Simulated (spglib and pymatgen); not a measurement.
Given:

```
CELL_PARAMETERS angstrom
     10.31789    -3.50323     0.00000
     10.31789     3.50323     0.00000
     -0.61485     0.00000     5.42110
ATOMIC_POSITIONS crystal
  Ba 0.78060 0.78060 0.75920
  Ba 0.21940 0.21940 0.24080
  Mn 0.23620 0.76380 0.00000
  Mn 0.76380 0.23620 0.00000
  Mn 0.00000 0.00000 0.50000
  Mn 0.50000 0.50000 0.50000
  Fe 0.35890 0.35890 0.78740
  Fe 0.64110 0.64110 0.21260
  Si 0.09070 0.63770 0.29170
  Si 0.90930 0.36230 0.70830
  Si 0.36230 0.90930 0.70830
  Si 0.63770 0.09070 0.29170
  O  0.95770 0.95770 0.79530
  O  0.04230 0.04230 0.20470
  O  0.84080 0.84080 0.27950
  O  0.15920 0.15920 0.72050
  O  0.18580 0.70220 0.32630
  O  0.81420 0.29780 0.67370
  O  0.29780 0.81420 0.67370
  O  0.70220 0.18580 0.32630
  O  0.14100 0.52120 0.02770
  O  0.85900 0.47880 0.97230
  O  0.47880 0.85900 0.97230
  O  0.52120 0.14100 0.02770
  O  0.13990 0.51950 0.52390
  O  0.86010 0.48050 0.47610
  O  0.48050 0.86010 0.47610
  O  0.51950 0.13990 0.52390
  O  0.45110 0.45110 0.82540
  O  0.54890 0.54890 0.17460
```

Q: Reduce this cell to its standard setting and name the space group.

A: Monoclinic, point group 2/m, Pearson symbol mS60; the primitive cell holds 30 atoms. Sites, in one of the equivalent choices of origin:

Space group C2/m (No. 12); a = 20.6358 Å, b = 7.0065 Å, c = 5.4559 Å, α = γ = 90.00°, β = 96.47°

| atom | site | symmetry | x | y | z |
|---|---|---|---|---|---|
| Ba | 4i | m | 0.2194 | 0.0000 | 0.2408 |
| Mn | 4g | 2 | 0.0000 | 0.2362 | 0.0000 |
| Mn | 2c | 2/m | 0.5000 | 0.5000 | 0.5000 |
| Mn | 2d | 2/m | 0.0000 | 0.5000 | 0.5000 |
| Fe | 4i | m | 0.1411 | 0.5000 | 0.2126 |
| Si | 8j | 1 | 0.3642 | 0.2735 | 0.2917 |
| O | 4i | m | 0.0423 | 0.0000 | 0.2047 |
| O | 4i | m | 0.1592 | 0.0000 | 0.7205 |
| O | 8j | 1 | 0.0560 | 0.2418 | 0.6737 |
| O | 8j | 1 | 0.3311 | 0.1901 | 0.0277 |
| O | 8j | 1 | 0.1703 | 0.3102 | 0.4761 |
| O | 4i | m | 0.0489 | 0.5000 | 0.1746 |

Coordinates from mp-1193263 of the Materials Project (computed, not measured). By spglib and pymatgen, symprec 0.01 Å.
